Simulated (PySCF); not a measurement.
Lowest triplet excitation (TDA) (eV) of eight compounds of closed-shell metals: TDA-PBE beside TDA-CAM-B3LYP, computed with PySCF for isolated molecules in the bases named; differences from unrounded values. The eight are the first of their class met in an unordered collection, after screening for sound electronic states; none was chosen by its value. Each molecule has one DFT geometry for both levels.

| molecule | basis | TDA-CAM-B3LYP | TDA-PBE | difference |
|---|---|---|---|---|
| Ga(F)(Me)(OH) (CH₄FGaO), SMILES [F][Ga]([OH])[CH3] | def2-SVPD | 6.68 | 5.74 | -0.94 |
| Al(H)2(OH)(MeCN) (C2H6AlNO), SMILES N#CC.[OH][AlH2] (of its parts, which are bonded in the computed structure), neutral, multiplicity 1 | def2-SVPD | 5.52 | 3.65 | -1.88 |
| AlH6NO2Si, SMILES N[SiH2][Al]([OH])[OH] | def2-SVPD | 5.06 | 4.37 | -0.69 |
| CH5AlClNO, SMILES C[O][Al]([NH2])[Cl] | def2-SVPD | 5.56 | 4.71 | -0.85 |
| Be(SMe)(GeH3) (CH₆BeGeS), SMILES C[S][Be][GeH3] | def2-SVPD | 4.16 | 3.62 | -0.53 |
| Al(AsH2)(F)(Me) (CH5AlAsF), SMILES [Al]([CH3])([F])[AsH2] | def2-SVPD | 4.65 | 4.18 | -0.47 |
| Mg(NMe2)(SH) (C2H7MgNS), SMILES [N](C)([Mg][SH])C | def2-SVPD | 3.24 | 2.36 | -0.87 |
| Al(H)3(OMe2) (C₂H₉AlO), SMILES COC.[AlH3] (of its parts, which are bonded in the computed structure), neutral, multiplicity 1 | def2-SVPD | 6.08 | 5.20 | -0.88 |

TDA-PBE lies below TDA-CAM-B3LYP in 8 and above it in 0 of the eight; the mean signed difference is -0.89 and the largest -1.88 eV.
